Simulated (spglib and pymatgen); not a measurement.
A powder of Dy$_{12}$(ReC$_{3}$)$_{5}$ is hexagonal.

Simulated powder pattern, Cu Kα, λ = 1.54184 Å (kinematic, ideal powder, no thermal factors, no anomalous dispersion; the 18 strongest lines at most, above 1 %, up to 2θ = 90°):

```csv
2θ (°),I/Imax (%)
16.51,5.9
19.84,6.9
30.89,100
33.84,22
34.79,41
35.16,37
37.87,15
39.14,7.9
44.66,6.1
48.27,7.9
50.30,29
55.29,5.5
58.08,5.7
58.12,6.2
60.45,16
63.49,5.5
68.70,8.2
84.76,6.6
```

Problem. Assign Miller indices and find the cell.

Solution. Centring P, a = b = 10.7366 Å, c = 5.1042 Å, α = β = 90.00°, γ = 120.00°. Lines: 16.51° (1 1 -2 0), 19.84° (1 0 -1 1), 30.89° (2 1 -3 1), 33.84° (3 0 -3 1), 34.79° (3 1 -4 0), 35.16° (0002), 37.87° (2 2 -4 1), 39.14° (3 1 -4 1), 44.66° (4 1 -5 0), 48.27° (4 1 -5 1), 50.30° (3 1 -4 2), 55.29° (4 2 -6 1), 58.08° (4 1 -5 2), 58.12° (5 1 -6 1), 60.45° (2 1 -3 3), 63.49° (3 3 -6 2), 68.70° (6 1 -7 1), 84.76° (3 1 -4 4). The structure behind the pattern has space group P-62m (No. 189); the lines alone need not fix it.

The structure is the DFT-relaxed one (GGA, GGA+U or r2SCAN) of Materials Project entry mp-1196965. Analysis: spglib and pymatgen, 0.01 Å.
